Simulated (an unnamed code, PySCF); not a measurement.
Gas-phase reaction in SMILES: O[Si](O)(O)Br [bromo(trihydroxy)silane] -> [O][Si](O)(O)Br + H atom (the H-O bond at the site shown breaks; other sites are not compared here)
Each molecule is optimised on its own at B3LYP-D3(BJ)/def2-TZVP (unnamed code), one conformer each, not searched for the lowest.

Wanted: bond dissociation energy (electronic energy difference), in kcal/mol. Cores are frozen in the correlated levels unless marked. Open shells are spin-unrestricted. No spin-orbit coupling. The frozen core is the preceding noble-gas configuration, with the filled d and f shells of earlier blocks. Non-relativistic. Basis-set limits of correlation are two-point, X^-3; Hartree-Fock from the larger set. The bracket is a focal-point correction in the basis named.

| level | program | bond dissociation energy (kcal/mol) | minus last row |
|---|---|---|---|
| HF-D4/def2-TZVPD | PySCF + dftd4 | 96.5 | -33.4 |
| PBE/def2-TZVPD | unnamed code | 117.4 | -12.5 |
| r2SCAN/def2-TZVPD | unnamed code | 119.6 | -10.3 |
| r2SCAN-D4/def2-TZVPD | unnamed code + dftd4 | 119.7 | -10.2 |
| B97M-V/def2-TZVPD | unnamed code | 120.2 | -9.7 |
| PBE0/STO-3G | unnamed code | 120.3 | -9.6 |
| PBE0-D3(BJ)/def2-TZVP | unnamed code + dftd3 | 121.4 | -8.5 |
| PBE0/def2-QZVPP | unnamed code | 122.1 | -7.8 |
| BHLYP/def2-TZVPD | unnamed code | 121.2 | -8.7 |
| r2SCANh/def2-TZVPD | unnamed code | 120.5 | -9.4 |
| B2PLYP-D4/def2-TZVPD | unnamed code + dftd4 | 124.6 | -5.3 |
| MP2/def2-TZVPP | unnamed code | 133.0 | 3.1 |
| CCSD/6-31G | unnamed code | 113.1 | -16.8 |
| CCSD(T)/6-31G | unnamed code | 112.8 | -17.1 |
| RI-MP2/CBS(def2-TZVPP,def2-QZVPP)+[CCSD(T)-MP2]/def2-TZVPP | unnamed code | 129.9 | 0.0 |
